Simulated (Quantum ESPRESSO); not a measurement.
```
CELL_PARAMETERS angstrom
      0.00000     4.17574     4.17574
      4.17574     0.00000     4.17574
      4.17574     4.17574     0.00000
ATOMIC_POSITIONS crystal
  Na 0.25000 0.25000 0.25000
  Na 0.75000 0.75000 0.75000
  Li 0.50000 0.50000 0.50000
  Tl 0.00000 0.00000 0.00000
  F  0.25977 0.25977 0.74023
  F  0.74023 0.74023 0.25977
  F  0.74023 0.25977 0.25977
  F  0.25977 0.74023 0.74023
  F  0.25977 0.74023 0.25977
  F  0.74023 0.25977 0.74023
```
The cell comes from the Materials Project (a computed structure). It is Na2LiTlF6 in Fm-3m; whether this form has been observed was not checked. Stability against distortions was not tested.

A lattice sum over point charges, one formal value an element (Na +1, Li +1, Tl +3, F -1), with no Sternheimer factor, costs far less than a self-consistent run. Taken along the main axis of each site's self-consistent tensor, it gives:

| site | V along that axis, point charges (a.u.) |
|---|---|
| F (atoms 5, 6, 7, 8, 9, 10) | 0.080 |

Question: How do the values of the PAW reconstruction of the field gradient on a scalar-relativistic PBE ground state (a modified build of Quantum ESPRESSO, JTH datasets) compare?

Answer: 
```csv
site,"Vzz, PAW (a.u.)",PAW over point charges
F,0.977,12
```
  Cores are frozen. Against all-electron runs on small test molecules, this scheme's |Vzz| missed by −6 to +4 % (−29 % in KF) on F.
